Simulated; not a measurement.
Output of an unnamed-code run (abridged):

```
WARN output.stress: scf.convergence.dr2_threshold = 1e-7 eV (the SCF's general default) is looser than the 4e-10 eV advised for a printed stress (1e-10 eV for …
WARN output.stress: scf.exx.energy_threshold = 1e-6 eV is looser than the 4e-8 eV advised for a stress under a hybrid functional (1e-8 eV for each atom of the …
WARN dft: RAYON_NUM_THREADS=1 ignored (pool sized by the plan → 1); use --threads N
Pseudopotentials: kind: paw
Pseudopotential: Na, paw, valence charge 9
Pseudopotential: H, paw, valence charge 1
Pseudopotential: F, paw, valence charge 7
Crystal: 4 atoms, lattice volume = 42.163 Å³
Basis set: ecut = 420 eV, 829 PW (Γ), exchange–correlation on 50×50×48 points (8 copies of the dense FFT grid, shifted against one another)
Bands: 16, of which v1, the nominal top of the filled ones, is band 12 counted from 1 (11 counted from 0)
Symmetry: 2 space group operations
Space group: C2 (ITA 5), of the structure as read, at distance tolerance 3.5e-5 Å
k-points: 48 of 150 (time reversal used)
PAW frozen core: Na, regenerated for the run's functional, and the local potential with it
PAW frozen core: F, regenerated for the run's functional, and the local potential with it
Initial density: superposition of atomic densities (neutral atoms: chi_scale 0, normalization atom), corrected by the library's trained network
Initial wavefunctions: pseudopotential atomic-orbital guess
Eigensolver: davidson
Functional: x = pbe(κ = 0.804, μ = 0.2195149727645171), c = pbe(β = 0.06672455060314922), warm-up for x = pbe(κ = 0.804, μ = 0.2195149727645171) + 0.25 (exact − pbe) at short range (hse, ω = 0.20786987370883472 Å⁻¹), c = pbe(β = [...]
   [... inner SCF lines left out ...]
SCF 1 stopped early in 2 iterations: F = -3121.841542 eV  dr2 = 9.31e-5
Functional: x = pbe(κ = 0.804, μ = 0.2195149727645171) + 0.25 (exact − pbe) at short range (hse, ω = 0.20786987370883472 Å⁻¹), c = pbe(β = 0.06672455060314922); HSE06 as pw.x's `hse` composes it (authors' and Libxc's form: `xc: wpbeh`)
Exchange kernel: α = 0.2500, screened, ω = 0.2079 Å⁻¹, Wigner–Seitz truncation, v(0) = 1043.3639 eV·Å³, q-mesh 5×5×6, nearest image of the exchange supercell L = 18.13 Å, pair-density grid 20×20×18, without the augmentation charges, whose exchange [...]
SCF 2 stopped early in 6 iterations: F = -3121.665476 eV  dr2 = 1.86e-7
hybrid outer 1: dexx = +6.044e-3 eV, tail = 1.27e-5 eV
Exchange kernel: α = 0.2500, screened, ω = 0.2079 Å⁻¹, Wigner–Seitz truncation, v(0) = 1043.3639 eV·Å³, q-mesh 5×5×6, nearest image of the exchange supercell L = 18.13 Å, pair-density grid 20×20×18, without the augmentation charges, whose exchange [...]
SCF 3 converged in 4 iterations: F = -3121.665582 eV  dr2 = 5.61e-10
hybrid outer 2: dexx = +2.033e-7 eV, tail = 7.87e-9 eV, Δε = 2.17e-3 eV (about 6.18e-5 eV left of the loop's levels), ΔF = 4.24e-3 eV/Å (tail 5.28e-4)
hybrid SCF converged: 2 outer / 10 inner (+2 warm-up), last move |dexx| = 2.03e-7 eV, tail = 7.87e-9 eV
Stability not checked (fock_operator)
Free energy (F): -3121.665582 eV
Frozen-core exchange: fock
Harris-Foulkes:  -3121.665582 eV  (|F-HF|=5.58e-10)
Internal energy: -3121.665582 eV  (E = F + TS)
E sigma→0 (E₀):  -3121.665582 eV
Fermi energy:    2.462452 eV
--- Per-component energies (eV) ---
  E_band       = -380.160436
  E_kinetic    = 553.920393
  E_local      = -2520.908954  (includes V_loc(G=0)·N_el)
  E_nonlocal   = 261.253916
  E_hartree    = 916.700070
  E_xc         = -167.416136
  E_vxc        = -212.970150  (∫ρ·V_xc dr)
  E_exx        = -98.353266  (= α·E_x^exact, valence–valence)
  E_paw        = -608.519449  (= ΣΔE_a)
  E_vpaw       = -98.153867  (= ΣTr[D̂ρ^β])
  E_aug_tail   = 0.003342  (compensation charges beyond the density's cutoff)
  E_ewald      = -1458.251190
  E_core_change = -0.094308  (= ΣΔE_core)
  E_smearing   = -0.000000  (= −TS)
  E_closure    = 0.000000  (closes the sum)
  Σ components = -3121.665582   (vs F -3121.665582, Δ=4.55e-13)
--- Forces (eV/Å), atoms counted from 1 ---
  atom   1  Na     0.00000000     0.04172876     0.00000000
  atom   2  H      0.00000000     0.25355753     0.00000000
  atom   3  F     -0.81516380    -0.14750381    -0.22656929
  atom   4  F      0.81516380    -0.14750381     0.22656929
  max |Σ_I F_I| component: 2.79e-4 eV/Å
--- Stress (GPa, compression-positive) ---
       -2.859727       0.000000       0.181276
        0.000000       9.679616       0.000000
        0.181276       0.000000       3.368725
  P = ⅓ Tr σ = 3.3962 GPa (33.962 kbar)
  The stress holds the Pulay correction. Without it, at fixed plane waves, as pw.x and ABINIT print it: P = 3.0854 GPa
--- Band table (eV; the first three rows and the last of 48) ---
  k-point 0: bands = ["-52.2404", "-24.7067", "-23.2689", "-22.4457", "-22.3987", "-22.2204", "-7.1063", "-3.6738", "-3.1012", "-2.6819", "-2.6724", "-2.4669", "6.7892", "13.8808", "16.0537", "16.2122"]
  k-point 1: bands = ["-52.2392", "-24.7323", "-23.2227", "-22.4428", "-22.3990", "-22.2133", "-7.0899", "-3.6510", "-3.4568", "-2.7825", "-2.6752", "-2.4759", "7.4400", "14.1456", "14.9358", "17.3738"]
  k-point 2: bands = ["-52.2368", "-24.7804", "-23.1353", "-22.4238", "-22.3996", "-22.2100", "-7.0560", "-4.0649", "-3.5839", "-3.0220", "-2.6925", "-2.4975", "9.0503", "13.1309", "15.0626", "17.3294"]
  k-point 47: bands = ["-52.2333", "-24.4198", "-23.4783", "-22.4811", "-22.3044", "-22.2974", "-7.3506", "-4.2212", "-3.8534", "-3.2353", "-2.6630", "-2.1396", "12.1752", "13.7416", "14.5876", "15.0201"]
```

The structure:

```
CELL_PARAMETERS angstrom
      2.63405    -2.49233     0.00000
      2.63405     2.49233     0.00000
     -0.45418     0.00000     3.21123
ATOMIC_POSITIONS crystal
  Na 0.78126 0.21874 0.00000
  H  0.10216 0.89784 0.50000
  F  0.27759 0.15127 0.61089
  F  0.84873 0.72241 0.38911
```

### Question
What input produced this log?

### Answer
Other spellings and defaults could give the same log, and not every line can be read from it. The input that was run (DFT, HSE06, plane waves, default PAW files made with PBE):

Input for the unnamed code:
```yaml
crystal:
  lattice:
    - [2.634046, -2.492330, 0.000000]
    - [2.634046, 2.492330, 0.000000]
    - [-0.454184, 0.000000, 3.211226]
  atoms:
    - { symbol: Na, position_ang: [2.634046, -1.401985, 0.000000] }
    - { symbol: H, position_ang: [2.406954, 1.983097, 1.605613] }
    - { symbol: F, position_ang: [0.852181, -0.314831, 1.961706] }
    - { symbol: F, position_ang: [3.961727, -0.314831, 1.249520] }
basis:
  ecutwfc: 420.0 eV
kpoints:
  mp_grid: { grid: [5, 5, 6] }
hamiltonian:
  xc: hse06
  pseudopotentials: { kind: paw }
scf:
  occupations: { method: fermi_dirac, width: 0.05 eV }
output:
  forces: true
  eigenvalues: true
  stress: true
```

The starting cell comes from a database of computed structures (which also holds hypothetical and non-ambient phases and stackings), without a prior relaxation at this level. Its lattice was rescaled by a random factor within 2.5 % of one. With a pressure of about 3 GPa the cell is away from its equilibrium volume at this level. The unnamed code's pressure includes its estimate of the finite-basis (Pulay) stress.

The unnamed code is a first-principles code.
